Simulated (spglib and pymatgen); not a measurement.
Given:

```yaml
crystal:
  lattice:
    - [4.31730, 0.00000, 0.00000]
    - [0.00000, 4.31730, 0.00000]
    - [0.00000, 0.00000, 10.51005]
  atoms:
    - { symbol: Eu, position: [0.00000, 0.50000, 0.24967] }
    - { symbol: Eu, position: [0.50000, 0.00000, 0.75033] }
    - { symbol: Zn, position: [0.50000, 0.50000, 0.50000] }
    - { symbol: Zn, position: [0.00000, 0.00000, 0.50000] }
    - { symbol: Zn, position: [0.50000, 0.00000, 0.13296] }
    - { symbol: Zn, position: [0.00000, 0.50000, 0.86704] }
    - { symbol: Ge, position: [0.00000, 0.00000, 0.00000] }
    - { symbol: Ge, position: [0.50000, 0.50000, 0.00000] }
    - { symbol: Ge, position: [0.50000, 0.00000, 0.36521] }
    - { symbol: Ge, position: [0.00000, 0.50000, 0.63479] }
```

Problem. What is the symmetry of this crystal? Give space group, standard cell and sites.

Solution. Tetragonal, point group 4/mmm, Pearson symbol tP10; the primitive cell holds 10 atoms. Sites, in one of the equivalent choices of origin:

Space group P4/nmm, origin choice 1 (No. 129); a = 4.3173 Å, b = 4.3173 Å, c = 10.5100 Å, α = 90.00°, β = 90.00°, γ = 90.00°

```tsv
atom	site	symmetry	x	y	z
Eu	2c	4mm	0.0000	0.5000	0.2497
Zn	2b	-4m2	0.5000	0.5000	0.5000
Zn	2c	4mm	0.5000	0.0000	0.1330
Ge	2a	-4m2	0.0000	0.0000	0.0000
Ge	2c	4mm	0.5000	0.0000	0.3652
```

Coordinates from mp-19808 of the Materials Project (computed, not measured). By spglib and pymatgen, symprec 0.01 Å.
